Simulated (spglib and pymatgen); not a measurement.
A powder of KRb2InF6 is tetragonal.

Simulated powder pattern, Cu Kα, λ = 1.54184 Å (kinematic, ideal powder, no thermal factors, no anomalous dispersion; the 18 strongest lines at most, above 1 %, up to 2θ = 90°):

```
2θ (°)  I/Imax (%)
------  ----------
16.56           34
27.17          100
27.29           54
32.09          9.2
33.49           10
38.64           22
38.97           40
47.95           22
48.16           44
56.05           25
56.30           12
63.14          9.7
63.61          8.1
63.67           12
70.37           11
76.75           12
77.01           13
77.17           10
```

### Question
Assign Miller indices and find the cell.

### Answer
Centring I, a = b = 6.5366 Å, c = 9.3207 Å, α = β = γ = 90.00°. Lines: 16.56° (101), 27.17° (112), 27.29° (200), 32.09° (121)+(211), 33.49° (202), 38.64° (004), 38.97° (220), 47.95° (204), 48.16° (132)+(312), 56.05° (224), 56.30° (400), 63.14° (116), 63.61° (332), 63.67° (420)+(240), 70.37° (404), 76.75° (136)+(316), 77.01° (424)+(244), 77.17° (512)+(152). The structure behind the pattern has space group I4/m (No. 87); the lines alone need not fix it.

Coordinates from mp-1207139 of the Materials Project (computed, not measured). By spglib and pymatgen, symprec 0.01 Å.
